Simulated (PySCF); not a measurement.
Gas-phase reaction: 4 SiHF + 2 H ⇌ SiF₄ + c-Si₃H₆

Computed with PySCF and rigid-rotor harmonic-oscillator thermochemistry at 1 bar. † marks an energy on the PBE0/def2-TZVP geometry and frequencies; other levels use their own. MP2 freezes the core. 6-31G* has spherical d functions here. Open shells (unrestricted): H (multiplicity 2); the rest are closed-shell singlets. B3LYP is the form with VWN-RPA correlation. SiHF, c-Si₃H₆: computed as isolated molecules; such fragments, hydroxides, amides, oligomers or adducts are transient or little studied in the gas. MP2 isn't extrapolated to the basis-set limit.

```csv
level,"ΔH°(298 K), kJ"
B3LYP/6-31G*,-1123
B3LYP/def2-TZVP†,(withheld)
BLYP/def2-TZVP†,(withheld)
HF/6-31G*,-1006
HF/def2-TZVP†,(withheld)
MP2/def2-SVP†,-1134
PBE0/def2-QZVP†,-1191
PBE0/def2-SVP†,-1186
PBE0/def2-TZVP,(withheld)
LDA/def2-TZVP†,-1300
ωB97X-V/def2-TZVP†,-1188
```

Q: Fill in the missing entries.

A: 
- B3LYP/def2-TZVP†, ΔH°(298 K), kJ: -1104
- BLYP/def2-TZVP†, ΔH°(298 K), kJ: -1039
- HF/def2-TZVP†, ΔH°(298 K), kJ: -1017
- PBE0/def2-TZVP, ΔH°(298 K), kJ: -1195
